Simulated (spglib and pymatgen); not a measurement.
Mg$_{4}$HgAu in Pmc2₁

Space group Pmc2₁ (No. 26); a = 4.533 Å, b = 8.638 Å, c = 6.086 Å, α = 90.00°, β = 90.00°, γ = 90.00°

| atom | site | symmetry | x | y | z |
|---|---|---|---|---|---|
| Mg | 2b | m.. | 0.5000 | 0.4496 | 0.0498 |
| Mg | 2a | m.. | 0.0000 | 0.0416 | 0.9614 |
| Mg | 2b | m.. | 0.5000 | 0.1805 | 0.6697 |
| Mg | 2a | m.. | 0.0000 | 0.3025 | 0.3183 |
| Hg | 2a | m.. | 0.0000 | 0.6325 | 0.2797 |
| Au | 2b | m.. | 0.5000 | 0.1336 | 0.2211 |

Question: Describe the stacking of atomic layers parallel to (010) and the surface mesh of an ideal cut.

Answer: Surface mesh 4.533 Å × 6.086 Å, angle 90.0°, area 27.59 Å². The stacking repeats (up to a lateral shift) every 8.638 Å. Layers (atoms within 0.1 Å grouped), per mesh:

```tsv
layer	height (Å)	atoms	gap to next (Å)
1	0.00	Mg	0.41
2	0.41	Au	0.79
3	1.20	Mg	0.72
4	1.92	Mg	0.79
5	2.71	Au	0.41
6	3.12	Mg	1.05
7	4.17	Mg	0.56
8	4.73	Hg	0.71
9	5.44	Mg	0.87
10	6.31	Mg	0.71
11	7.02	Hg	0.56
12	7.58	Mg	1.05
```

The structure is the DFT-relaxed one (GGA, GGA+U or r2SCAN) of Materials Project entry mp-1222164. (spglib and pymatgen; tolerance 0.01 Å.)
